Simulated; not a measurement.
# Amorphous SiCO: valence band and core levels, part 2 of 7

How wide do site differences make the core lines of amorphous SiCO?

DFT, LDA, plane-wave PAW, scalar-relativistic; PAW set soft_1.

So far: Starting point; Relaxation.

### 3. Dynamics at 3500 K

A short run with the thermostat set to 3500 K, starting from rest and too brief to equilibrate, lets the random network rearrange; the cutoff and mesh are cut down, since only a plausible structure is wanted. It starts from the last accepted geometry of the run before, which hadn't met its force target.

Input file input.yaml:

```yaml
crystal:
  lattice:
    - [8.400328157, 0.0, 0.0]
    - [0.0, 8.400328157, 0.0]
    - [0.0, 0.0, 8.400328157]
  atoms:
    - { symbol: Si, position: [0.49463925, 0.3274834, 0.27550698] }
    - { symbol: Si, position: [0.48136536, 0.92286145, 0.48006446] }
    - { symbol: Si, position: [0.64784755, 0.47234583, 0.67034274] }
    - { symbol: Si, position: [0.23748882, 0.06760676, 0.79112326] }
    - { symbol: Si, position: [0.85614036, -0.08188323, 0.29005819] }
    - { symbol: Si, position: [0.12646387, 0.08941103, 0.52427297] }
    - { symbol: Si, position: [0.71533336, 0.4977602, 0.06169783] }
    - { symbol: Si, position: [0.9539394, 0.52347788, 0.51424277] }
    - { symbol: Si, position: [0.43349711, 0.26965554, 0.90385862] }
    - { symbol: Si, position: [0.65303615, 0.81392404, 1.01327637] }
    - { symbol: Si, position: [0.61694828, 0.74834207, 0.65340424] }
    - { symbol: Si, position: [0.90064077, 0.79743159, 0.56866517] }
    - { symbol: Si, position: [0.28938429, 0.79149408, 0.85518469] }
    - { symbol: Si, position: [0.95015824, 0.75637319, 0.08541845] }
    - { symbol: O, position: [0.44483738, 0.46320524, 0.41467035] }
    - { symbol: O, position: [0.21535813, 0.92548563, 0.14738079] }
    - { symbol: O, position: [0.19086504, 0.65638579, 0.74892908] }
    - { symbol: O, position: [0.29669234, 0.97624972, 0.50174599] }
    - { symbol: O, position: [0.2368467, 0.18293976, 0.16490582] }
    - { symbol: O, position: [1.09609563, 0.07925071, 0.96010642] }
    - { symbol: O, position: [0.24584659, 0.65964506, 0.16668182] }
    - { symbol: O, position: [0.8961213, 0.5665593, 1.08292341] }
    - { symbol: O, position: [0.66860471, 0.3940683, 0.21495303] }
    - { symbol: O, position: [0.83657208, 0.83319638, 0.94111811] }
    - { symbol: O, position: [0.58728789, 0.08494609, 0.52692001] }
    - { symbol: O, position: [0.83569795, 0.42603348, 0.638059] }
    - { symbol: O, position: [0.50673889, 0.89648236, 0.28760436] }
    - { symbol: O, position: [-0.02527056, 0.29602094, 0.26286116] }
    - { symbol: C, position: [0.60418878, 0.44514047, 0.88215244] }
    - { symbol: C, position: [0.56147711, 0.60377796, 0.95504257] }
    - { symbol: C, position: [0.50734197, 0.74986725, 0.86504859] }
    - { symbol: C, position: [0.95159473, -0.01990422, 0.4672396] }
    - { symbol: C, position: [0.65580307, 0.88607396, 0.21830683] }
    - { symbol: C, position: [0.02516033, 0.33534488, 0.39265728] }
    - { symbol: C, position: [0.52972192, 0.21819267, 0.46552217] }
    - { symbol: C, position: [0.18002618, 0.78092687, 0.06671835] }
    - { symbol: C, position: [0.18079615, 0.06280862, 0.08554154] }
    - { symbol: C, position: [0.51748466, 0.36502848, 0.53022714] }
    - { symbol: C, position: [0.18455672, 0.678878, 0.45739094] }
    - { symbol: C, position: [0.37601174, 0.2644361, 0.10566409] }
    - { symbol: C, position: [0.19320638, 0.64225622, 0.31298111] }
    - { symbol: C, position: [0.10675095, 0.66235805, 0.60690974] }
kpoints:
  mp_grid: { grid: [1, 1, 1] }
scf:
  occupations: { method: fermi_dirac, width: 0.1 }
  n_extra_bands: 27
hamiltonian:
  xc: lda
  pseudopotentials: { kind: paw, paw: { folder: soft_1 }, xc_functional: pbe }
output:
  forces: true
basis:
  ecutwfc: 320
md:
  timestep: 1.5
  n_steps: 495
  ensemble: nvt_langevin
  temperature: 3500
  seed: 2
```

Run with:

```sh
dft run input.yaml --threads 8 --pin off --max-ram 23552MiB --backend cpu --events-out ev --progress --plain --runs-dir out
```

Numbers of over 12 decimals in the logs are rounded to 6 here.

Output:

```text
Warning: md: disabling space-group detection — thermal motion breaks the input geometry's symmetry, so no spatial operation reduces the k-mesh or symmetrises the density; time reversal is kept, so that k and −k are solved as one point where they differ and the mesh holds both, and exact exchange and, on two spinor components, a DFT+U term hold to it where the run has them: on two components no moment then forms, and  [...]
[...]
Crystal: 42 atoms, lattice volume = 592.773 Å³
Basis set: ecut = 320 eV, 7809 PW (Γ)
Bands: 125, of which v1, the nominal top of the filled ones, is band 98 counted from 1 (97 counted from 0)
Symmetry: 1 space group operations
k-points: 1
[...]
SCF iter   1: F=—  HF=-19710.113025 eV  |F-HF|=—  |Δ(HF+E_count)|=         —  Δρ=1.16e-1  dr2=1.67e2  ethr=3.10e-3  ⟨swp⟩=8.0  Hψ=673  notcnv=0  defer=1
[...]
SCF iter  15: F=-19671.452631 eV  HF=-19671.452631 eV  |F-HF|=1.95e-8  |Δ(HF+E_count)|=  9.71e-10  Δρ=2.61e-6  dr2=3.47e-8  ethr=2.14e-11  ⟨swp⟩=5.0  Hψ=434  notcnv=0
SCF 1 converged in 15 iterations: F = -19671.452631 eV  dr2 = 3.47e-8
[...]
NSCF: frozen V_eff on 1 k-points
md step     0: t =     0.00 fs  T =     0.0 K  F+E_penalty+E_count = -19671.45263128 eV  E_kin = 0.000000 eV  (15 SCF iters)
[...]
SCF iter   8: F=-19671.477408 eV  HF=-19671.477408 eV  |F-HF|=1.57e-9  |Δ(HF+E_count)|=   6.69e-9  Δρ=1.31e-6  dr2=1.41e-8  ethr=2.14e-11  ⟨swp⟩=5.0  Hψ=410  notcnv=0
SCF 2 converged in 8 iterations: F = -19671.477408 eV  dr2 = 1.41e-8
[...]
md step     1: t =     1.50 fs  T =   128.2 K  F+E_penalty+E_count = -19671.47740838 eV  E_kin = 0.696234 eV  (8 SCF iters)
[...]
SCF iter   9: F=-19671.502058 eV  HF=-19671.502058 eV  |F-HF|=3.33e-9  |Δ(HF+E_count)|=   3.33e-8  Δρ=1.26e-6  dr2=1.42e-8  ethr=2.14e-11  ⟨swp⟩=4.0  Hψ=407  notcnv=0
SCF 3 converged in 9 iterations: F = -19671.502058 eV  dr2 = 1.42e-8
[...]
md step     2: t =     3.00 fs  T =   270.3 K  F+E_penalty+E_count = -19671.50205787 eV  E_kin = 1.467286 eV  (9 SCF iters)
[... from here on, the SCF cycles and remarks between the steps are left out ...]
md step     3: t =     4.50 fs  T =   391.1 K  F+E_penalty+E_count = -19671.45961384 eV  E_kin = 2.123507 eV  (9 SCF iters)
md step     4: t =     6.00 fs  T =   450.2 K  F+E_penalty+E_count = -19671.35506917 eV  E_kin = 2.444246 eV  (9 SCF iters)
md step     5: t =     7.50 fs  T =   481.3 K  F+E_penalty+E_count = -19671.25244851 eV  E_kin = 2.613092 eV  (8 SCF iters)
md step     6: t =     9.00 fs  T =   542.0 K  F+E_penalty+E_count = -19671.15058229 eV  E_kin = 2.942570 eV  (8 SCF iters)
md step     7: t =    10.50 fs  T =   625.5 K  F+E_penalty+E_count = -19671.01452478 eV  E_kin = 3.395861 eV  (8 SCF iters)
md step     8: t =    12.00 fs  T =   739.2 K  F+E_penalty+E_count = -19670.83001691 eV  E_kin = 4.013186 eV  (9 SCF iters)
md step     9: t =    13.50 fs  T =   814.7 K  F+E_penalty+E_count = -19670.53927933 eV  E_kin = 4.422729 eV  (8 SCF iters)
md step    10: t =    15.00 fs  T =   822.7 K  F+E_penalty+E_count = -19670.12971750 eV  E_kin = 4.466289 eV  (11 SCF iters)
md step    11: t =    16.50 fs  T =   828.8 K  F+E_penalty+E_count = -19669.73931724 eV  E_kin = 4.499607 eV  (8 SCF iters)
md step    12: t =    18.00 fs  T =   872.4 K  F+E_penalty+E_count = -19669.44612516 eV  E_kin = 4.736348 eV  (8 SCF iters)
md step    13: t =    19.50 fs  T =   967.4 K  F+E_penalty+E_count = -19669.16190671 eV  E_kin = 5.252170 eV  (9 SCF iters)
md step    14: t =    21.00 fs  T =   930.6 K  F+E_penalty+E_count = -19668.84016677 eV  E_kin = 5.052155 eV  (10 SCF iters)
md step    15: t =    22.50 fs  T =   970.6 K  F+E_penalty+E_count = -19668.52627366 eV  E_kin = 5.269416 eV  (12 SCF iters)
md step    16: t =    24.00 fs  T =   969.9 K  F+E_penalty+E_count = -19668.16564183 eV  E_kin = 5.265263 eV  (12 SCF iters)
md step    17: t =    25.50 fs  T =   922.2 K  F+E_penalty+E_count = -19667.80840271 eV  E_kin = 5.006632 eV  (11 SCF iters)
md step    18: t =    27.00 fs  T =   908.6 K  F+E_penalty+E_count = -19667.53634690 eV  E_kin = 4.932616 eV  (12 SCF iters)
md step    19: t =    28.50 fs  T =   942.6 K  F+E_penalty+E_count = -19667.33825563 eV  E_kin = 5.117376 eV  (10 SCF iters)
md step    20: t =    30.00 fs  T =   922.8 K  F+E_penalty+E_count = -19667.14205015 eV  E_kin = 5.009665 eV  (13 SCF iters)
md step    21: t =    31.50 fs  T =   982.0 K  F+E_penalty+E_count = -19666.97234883 eV  E_kin = 5.331312 eV  (8 SCF iters)
md step    22: t =    33.00 fs  T =  1058.4 K  F+E_penalty+E_count = -19666.86776623 eV  E_kin = 5.745700 eV  (8 SCF iters)
md step    23: t =    34.50 fs  T =  1093.7 K  F+E_penalty+E_count = -19666.76108906 eV  E_kin = 5.937644 eV  (9 SCF iters)
md step    24: t =    36.00 fs  T =  1114.3 K  F+E_penalty+E_count = -19666.59146993 eV  E_kin = 6.049475 eV  (8 SCF iters)
md step    25: t =    37.50 fs  T =  1177.0 K  F+E_penalty+E_count = -19666.42785872 eV  E_kin = 6.390070 eV  (9 SCF iters)
md step    26: t =    39.00 fs  T =  1201.3 K  F+E_penalty+E_count = -19666.25674225 eV  E_kin = 6.521893 eV  (9 SCF iters)
md step    27: t =    40.50 fs  T =  1188.2 K  F+E_penalty+E_count = -19666.01183383 eV  E_kin = 6.450594 eV  (8 SCF iters)
md step    28: t =    42.00 fs  T =  1143.3 K  F+E_penalty+E_count = -19665.68836423 eV  E_kin = 6.207116 eV  (8 SCF iters)
md step    29: t =    43.50 fs  T =  1102.7 K  F+E_penalty+E_count = -19665.32596404 eV  E_kin = 5.986526 eV  (8 SCF iters)
md step    30: t =    45.00 fs  T =  1012.0 K  F+E_penalty+E_count = -19664.98837367 eV  E_kin = 5.493824 eV  (10 SCF iters)
md step    31: t =    46.50 fs  T =  1014.6 K  F+E_penalty+E_count = -19664.75983279 eV  E_kin = 5.508012 eV  (8 SCF iters)
md step    32: t =    48.00 fs  T =  1221.3 K  F+E_penalty+E_count = -19664.64375569 eV  E_kin = 6.630081 eV  (8 SCF iters)
md step    33: t =    49.50 fs  T =  1291.2 K  F+E_penalty+E_count = -19664.51487288 eV  E_kin = 7.009616 eV  (8 SCF iters)
md step    34: t =    51.00 fs  T =  1239.8 K  F+E_penalty+E_count = -19664.25709249 eV  E_kin = 6.730820 eV  (8 SCF iters)
md step    35: t =    52.50 fs  T =  1273.3 K  F+E_penalty+E_count = -19663.88166482 eV  E_kin = 6.912671 eV  (8 SCF iters)
md step    36: t =    54.00 fs  T =  1346.7 K  F+E_penalty+E_count = -19663.50342140 eV  E_kin = 7.311385 eV  (8 SCF iters)
md step    37: t =    55.50 fs  T =  1341.2 K  F+E_penalty+E_count = -19663.12618487 eV  E_kin = 7.281014 eV  (9 SCF iters)
md step    38: t =    57.00 fs  T =  1385.9 K  F+E_penalty+E_count = -19662.81849252 eV  E_kin = 7.524108 eV  (9 SCF iters)
md step    39: t =    58.50 fs  T =  1564.7 K  F+E_penalty+E_count = -19662.70888663 eV  E_kin = 8.494902 eV  (9 SCF iters)
[...]
md step    52: t =    78.00 fs  T =  1932.8 K  F+E_penalty+E_count = -19662.55478882 eV  E_kin = 10.492902 eV  (8 SCF iters)
md step    53: t =    79.50 fs  T =  1903.1 K  F+E_penalty+E_count = -19662.16364823 eV  E_kin = 10.331587 eV  (8 SCF iters)
md step    54: t =    81.00 fs  T =  1798.2 K  F+E_penalty+E_count = -19661.89663394 eV  E_kin = 9.762119 eV  (8 SCF iters)
md step    55: t =    82.50 fs  T =  1807.7 K  F+E_penalty+E_count = -19661.62361189 eV  E_kin = 9.813772 eV  (8 SCF iters)
md step    56: t =    84.00 fs  T =  1706.2 K  F+E_penalty+E_count = -19661.20884719 eV  E_kin = 9.262921 eV  (8 SCF iters)
md step    57: t =    85.50 fs  T =  1628.7 K  F+E_penalty+E_count = -19660.64971848 eV  E_kin = 8.842024 eV  (8 SCF iters)
md step    58: t =    87.00 fs  T =  1676.7 K  F+E_penalty+E_count = -19660.02532350 eV  E_kin = 9.102429 eV  (8 SCF iters)
md step    59: t =    88.50 fs  T =  1691.3 K  F+E_penalty+E_count = -19659.56791757 eV  E_kin = 9.182067 eV  (8 SCF iters)
md step    60: t =    90.00 fs  T =  1653.5 K  F+E_penalty+E_count = -19659.32692168 eV  E_kin = 8.976774 eV  (10 SCF iters)
md step    61: t =    91.50 fs  T =  1698.8 K  F+E_penalty+E_count = -19659.11414199 eV  E_kin = 9.222471 eV  (7 SCF iters)
md step    62: t =    93.00 fs  T =  1720.7 K  F+E_penalty+E_count = -19658.93144503 eV  E_kin = 9.341775 eV  (7 SCF iters)
SCF iter   1: F=—  HF=-19659.077771 eV  |F-HF|=—  |Δ(HF+E_count)|=         —  Δρ=2.11e-3  dr2=2.23e-2  ethr=6.90e-5  ⟨swp⟩=4.0  Hψ=380  notcnv=0  defer=5
[...]
SCF iter   8: F=-19659.070042 eV  HF=-19659.070042 eV  |F-HF|=2.27e-8  |Δ(HF+E_count)|=   1.27e-8  Δρ=2.81e-6  dr2=3.33e-8  ethr=2.14e-11  ⟨swp⟩=5.0  Hψ=444  notcnv=0
SCF 64 converged in 8 iterations: F = -19659.070042 eV  dr2 = 3.33e-8
md step    63: t =    94.50 fs  T =  1795.5 K  F+E_penalty+E_count = -19659.07004159 eV  E_kin = 9.747390 eV  (8 SCF iters)
SCF iter   1: F=—  HF=-19659.524248 eV  |F-HF|=—  |Δ(HF+E_count)|=         —  Δρ=1.35e-3  dr2=7.52e-3  ethr=1.14e-4  ⟨swp⟩=4.0  Hψ=301  notcnv=0  defer=5
[...]
SCF iter   2: F=—  HF=-19659.522395 eV  |F-HF|=—  |Δ(HF+E_count)|=   1.85e-3  Δρ=8.33e-4  dr2=4.13e-3  ethr=3.
```

Elapsed: 6.5 min, on 8 threads of Arm Neoverse V2, shared host; peak memory 0.46 GiB; 42 min of CPU time.

The trajectory, sampled:

| time (fs) | T (K) | potential (meV/atom) |
| --- | --- | --- |
| 0.0 | 0 | 0.0 |
| 49.5 | 1291 | 165.2 |
| 99.0 | 2375 | 268.6 |
| 148.5 | 2491 | 320.6 |
| 198.0 | 2259 | 423.9 |
| 247.5 | 2466 | 481.6 |
| 297.0 | 3334 | 410.7 |
| 346.5 | 2970 | 451.0 |
| 396.0 | 3464 | 448.9 |
| 445.5 | 3442 | 392.9 |
| 495.0 | 3614 | 383.4 |
| 544.5 | 3307 | 396.6 |
| 594.0 | 3046 | 387.2 |
| 643.5 | 3332 | 406.8 |
| 693.0 | 3686 | 446.1 |
| 742.5 | 4392 | 506.9 |

Mean square displacement at the end: Si 3.1 Å², O 4.0 Å², C 3.5 Å².

The pair distribution g(r) has structure finer than the step of the table below, so its rows give means over 0.25 Å, whole bins alone (the curve runs from 0.0368 to 5.84 Å). Peaks (Å: height): Si–Si 2.462: 2.16, 3.197: 3.28, 4.153: 2.56, 5.182: 2.10; Si–O 1.654: 5.24, 2.683: 0.796, 3.050: 1.45, 4.594: 1.42; Si–C 1.654: 1.80, 1.874: 2.80, 2.242: 1.55, 2.830: 1.84; O–O 2.242: 1.95, 2.462: 2.29, 3.638: 1.79, 4.520: 1.60; O–C 1.066: 1.44, 1.360: 3.32, 2.756: 1.45, 4.888: 1.54.

From the last frames. Table of pair distribution g(r) by r; means over each step:

| r (Å) | Si–Si | Si–O | Si–C | O–O | O–C |
| --- | --- | --- | --- | --- | --- |
| 0.75 | 0 | 0 | 0 | 0 | 0 |
| 1.00 | 0 | 0 | 0 | 0 | 0.494 |
| 1.25 | 0 | 0 | 0 | 0 | 2.19 |
| 1.50 | 0 | 2.33 | 0.277 | 0 | 1.18 |
| 1.75 | 0 | 2.81 | 1.95 | 0 | 0.0552 |
| 2.00 | 0 | 0.828 | 1.51 | 0.0315 | 0.255 |
| 2.25 | 0.229 | 0.224 | 0.959 | 0.986 | 0.199 |
| 2.50 | 1.38 | 0.437 | 0.882 | 1.35 | 0.736 |
| 2.75 | 1.28 | 0.590 | 1.28 | 0.992 | 1.35 |
| 3.00 | 1.36 | 1.23 | 1.03 | 0.903 | 1.30 |
| 3.25 | 1.83 | 1.28 | 0.886 | 0.767 | 0.981 |
| 3.50 | 0.541 | 1.21 | 0.792 | 0.890 | 1.10 |
| 3.75 | 0.626 | 1.14 | 0.960 | 1.16 | 1.16 |
| 4.00 | 0.856 | 0.769 | 1.13 | 0.724 | 1.12 |
| 4.25 | 1.21 | 0.785 | 0.919 | 0.921 | 0.838 |
| 4.50 | 1.02 | 1.12 | 0.949 | 1.23 | 1.09 |
| 4.75 | 0.744 | 0.765 | 0.980 | 1.11 | 1.07 |
| 5.00 | 1.03 | 0.965 | 1.26 | 1.07 | 1.23 |
| 5.25 | 1.27 | 0.965 | 0.909 | 1.27 | 0.878 |
| 5.50 | 0.988 | 0.956 | 0.878 | 0.886 | 0.891 |

Beyond half the shortest lattice vector, 4.2 Å, g(r) counts periodic images.

A gap read on the k-mesh alone can miss the band edges.

Numbers from this step:

- free energy: -19650.1613 eV
- energy at zero smearing: -19649.9598 eV
- smearing term TS: 0.4030 eV
- Fermi energy: 4.822 eV
- symmetry operations: 1
- gap on the k-mesh: 0.1180 eV

(Part 2 of 7 ends here.)

[Logs are printed without paths, hosts, clocks, repeated set-up lines and the standing remarks that a program may print on its own settings, such as how far it seeks lower states.]

[Hosts, paths, dates, database ids (printed as entryN), source tags and the programs' standing remarks are cut or masked in the printed files.]

[Maps of the electrostatic potential energy from the program leave out the sawtooth potential of an applied field or a dipole correction, so their vacuum need not be flat; work functions include it.]
